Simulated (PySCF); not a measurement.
Gas-phase reaction: 3 SnH4 + 2 CH3C(CH3)2CH3 + 2 C ⇌ 3 Sn(CH3)4

Energies from PySCF (xtb for GFN2), thermal terms from the rigid-rotor harmonic-oscillator model, ideal gas at 1 bar. † marks an energy on the PBE0/def2-TZVP geometry and frequencies; other levels use their own. MP2 freezes the core. Open shells (unrestricted): C (multiplicity 3); the rest are closed-shell singlets. GFN2 has no spin-polarisation term. Spin-orbit splitting is ignored; it lowers the true energy and changes the entropy of C. Sn: scalar-relativistic def2 core potential, no spin-orbit coupling. MP2 isn't extrapolated to the basis-set limit.

| level | ΔH°(298 K), kJ |
|---|---|
| GFN2-xTB | ___ |
| MP2/def2-TZVPP† | -1692 |
| PBE/def2-SVP | -1603 |
| PBE0/def2-TZVP | ___ |
| ωB97M-V/def2-TZVP† | -1592 |

### Question
What belongs in the gaps?

### Answer

- GFN2-xTB, ΔH°(298 K), kJ: -1324
- PBE0/def2-TZVP, ΔH°(298 K), kJ: -1625
